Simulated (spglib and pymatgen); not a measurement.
## Zn11Ir2 structure problem

```cif
data_Ir8Zn44
_chemical_formula_sum 'Zn44 Ir8'
_space_group_name_H-M_alt 'I-43m'
_space_group_IT_number 217
_space_group_name_Hall 'I -4 2 3'
_cell_length_a 9.03075
_cell_length_b 9.03075
_cell_length_c 9.03075
_cell_angle_alpha 90.000
_cell_angle_beta 90.000
_cell_angle_gamma 90.000
loop_
_atom_site_label
_atom_site_type_symbol
_atom_site_symmetry_multiplicity
_atom_site_Wyckoff_symbol
_atom_site_fract_x
_atom_site_fract_y
_atom_site_fract_z
_atom_site_occupancy
Zn1 Zn 24 g 0.04206 0.30880 0.30880 1
Zn2 Zn 8 c 0.10580 0.10580 0.10580 1
Zn3 Zn 12 e 0.00000 0.00000 0.35666 1
Ir1 Ir 8 c 0.32682 0.32682 0.32682 1
```

List the strongest reflections for Cu Kα radiation (λ = 1.54184 Å).

Simulated powder pattern, Cu Kα, λ = 1.54184 Å (kinematic, ideal powder, no thermal factors, no anomalous dispersion; the 30 strongest lines at most, above 1 %, up to 2θ = 90°):

```tsv
2θ (°)	I/Imax (%)	hkl
13.87	5.7	(110)
19.66	5.1	(200)
24.14	20	(211)
31.32	2.6	(310)
42.47	100	(330)+(411)
47.21	5.4	(332)
49.44	8.0	(422)
55.75	1.3	(521)
59.70	3.0	(530)+(433)
61.62	11	(442)+(600)
63.50	2.7	(532)+(611)
67.18	2.1	(541)
70.76	1.7	(631)
72.52	5.4	(444)
74.26	3.1	(550)+(543)
77.70	21	(721)+(633)
84.47	1.4	(732)+(651)
87.82	12	(741)+(554)
89.49	2.3	(820)+(644)
```

Structure: Materials Project mp-30747, relaxed with DFT. (spglib and pymatgen; tolerance 0.01 Å.)
